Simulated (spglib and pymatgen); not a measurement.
Ce$_{3}$Bi$_{4}$Au$_{3}$: a form to analyse

Data:

```
Ce3Bi4Au3
1.0
   -5.16989     5.16989     5.16989
    5.16989    -5.16989     5.16989
    5.16989     5.16989    -5.16989
Ce Bi Au
6 8 6
Cartesian
 -2.58494   3.87742   5.16989
  1.29247   5.16989   2.58495
  2.58494   1.29247   5.16989
  3.87742   5.16989  -2.58494
  5.16989  -2.58495   3.87742
  5.16989   2.58495   1.29247
 -0.93327   0.93327   6.10316
 -1.65168   3.51821   1.65168
  6.10316  -0.93327   0.93327
  1.65168   1.65168   1.65168
  4.23662   4.23662   4.23662
  3.51821   1.65168  -1.65168
  0.93327   6.10316  -0.93327
  1.65168  -1.65168   3.51821
  2.58494   3.87742   0.00000
  1.29247   0.00000   7.75483
  7.75483   1.29247   0.00000
  3.87742   0.00000   2.58494
  0.00000   2.58494   3.87742
  0.00000   7.75483   1.29247
```

### Question
Reduce this cell to its standard setting and name the space group.

### Answer
Cubic, point group -43m, Pearson symbol cI40; the primitive cell holds 20 atoms. Sites, in one of the equivalent choices of origin:

Space group I-43d (No. 220); a = 10.3398 Å, b = 10.3398 Å, c = 10.3398 Å, α = 90.00°, β = 90.00°, γ = 90.00°

| atom | site | symmetry | x | y | z |
|---|---|---|---|---|---|
| Ce | 12b | -4.. | 0.1250 | 0.5000 | 0.2500 |
| Bi | 16c | .3. | 0.1597 | 0.1597 | 0.1597 |
| Au | 12a | -4.. | 0.0000 | 0.2500 | 0.3750 |

Coordinates from mp-1105587 of the Materials Project (computed, not measured). Analysis: spglib and pymatgen, 0.01 Å.
